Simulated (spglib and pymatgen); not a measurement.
Space group I4/mmm (No. 139); a = b = 4.240 Å, c = 9.829 Å, α = β = γ = 90.00°

```
atom  site  symmetry       x       y       z
----  ----  --------  ------  ------  ------
Y       2a     4/mmm  0.0000  0.0000  0.0000
Ge      4e       4mm  0.0000  0.0000  0.3690
Ru      4d      -4m2  0.0000  0.5000  0.2500
```

Task: Describe the stacking of atomic layers parallel to (110) and the surface mesh of an ideal cut.

Result: Surface mesh 5.757 Å × 5.757 Å, angle 117.2°, area 29.47 Å². The stacking repeats (up to a lateral shift) every 2.998 Å. Layers (atoms within 0.1 Å grouped), per mesh:

| layer | height (Å) | atoms | gap to next (Å) |
|---|---|---|---|
| 1 | 0.00 | Ru2 | 1.50 |
| 2 | 1.50 | Ge2 Y | 1.50 |

Coordinates from mp-21001 of the Materials Project (computed, not measured). Worked out with spglib and pymatgen to 0.01 Å.
